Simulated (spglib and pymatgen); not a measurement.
Space group I4mm (No. 107); a = b = 4.3629 Å, c = 10.9219 Å, α = β = γ = 90.00°

```
atom  site  symmetry       x       y       z
----  ----  --------  ------  ------  ------
La      2a       4mm  0.0000  0.0000  0.9891
Al      2a       4mm  0.0000  0.0000  0.3983
Al      4b      2mm.  0.0000  0.5000  0.2503
Au      2a       4mm  0.0000  0.0000  0.6280
```

Question: List all atoms of the conventional cell.

Answer: 10 atoms, in fractional coordinates:

| atom | x | y | z |
|---|---|---|---|
| La | 0.0000 | 0.0000 | 0.9891 |
| La | 0.5000 | 0.5000 | 0.4891 |
| Al | 0.0000 | 0.0000 | 0.3983 |
| Al | 0.5000 | 0.5000 | 0.8983 |
| Al | 0.0000 | 0.5000 | 0.2503 |
| Al | 0.0000 | 0.5000 | 0.7503 |
| Al | 0.5000 | 0.0000 | 0.2503 |
| Al | 0.5000 | 0.0000 | 0.7503 |
| Au | 0.0000 | 0.0000 | 0.6280 |
| Au | 0.5000 | 0.5000 | 0.1280 |

The structure is the DFT-relaxed one (GGA, GGA+U or r2SCAN) of Materials Project entry mp-1069603. By spglib and pymatgen, symprec 0.01 Å.
